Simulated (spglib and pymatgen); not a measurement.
Data:

```
CELL_PARAMETERS angstrom
      4.17712     0.00000     0.00000
      0.00000     1.87042     5.10881
      0.00000    -1.87042     5.10881
ATOMIC_POSITIONS crystal
  Gd 0.50000 0.86000 0.86000
  Dy 0.00000 0.13797 0.13797
  Ni 0.00000 0.43054 0.43054
  Ni 0.50000 0.57149 0.57149
```

Task: What is the symmetry of this crystal? Give space group, standard cell and sites.

Result: Orthorhombic, point group mm2, Pearson symbol oS8; the primitive cell holds 4 atoms. Sites, in one of the equivalent choices of origin:

Space group Amm2 (No. 38); a = 4.1771 Å, b = 3.7408 Å, c = 10.2176 Å, α = β = γ = 90.00°

```
atom  site  symmetry       x       y       z
----  ----  --------  ------  ------  ------
Gd      2b       mm2  0.5000  0.5000  0.6400
Dy      2a       mm2  0.0000  0.0000  0.8620
Ni      2a       mm2  0.0000  0.0000  0.5695
Ni      2b       mm2  0.5000  0.5000  0.9285
```

Structure: Materials Project mp-1224615, relaxed with DFT. Analysis: spglib and pymatgen, 0.01 Å.
